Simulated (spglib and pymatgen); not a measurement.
Film: Zr(Fe2Si)2, P4₂/mnm (No. 136), a = b = 7.0229 Å, c = 3.7864 Å, α = β = γ = 90.00°.

Substrate: AlN, P6₃mc (No. 186), a = b = 3.1286 Å, c = 5.0170 Å, α = β = 90.00°, γ = 120.00°; face (100).

Problem. Find a small coincidence cell for low-index faces of Zr(Fe2Si)2 on AlN (100), and its misfit.

Solution. One answer among several that fit: lattice matching after Zur and McGill, cells up to 250 Å², about 3 % in length and 1 % in angle, strain as put on the film; geometry alone, chemistry at the interface ignored.

```csv
film face,film meshes,substrate meshes,area (Å²),side 1 (Å),side 2 (Å),angle (°),strain 1 (%),strain 2 (%)
(001),none,–,–,–,–,–,–,–
(100),5,9,141.3,10.64,13.74,75.0,+3.0,+2.9
(110),5,12,188.4,10.03,18.77,90.0,+1.0,-0.8
(101),none,–,–,–,–,–,–,–
```

AlN: Coordinates from mp-661 of the Materials Project (computed, not measured).

Coordinates from mp-19792 of the Materials Project (computed, not measured). Worked out with spglib and pymatgen to 0.01 Å.
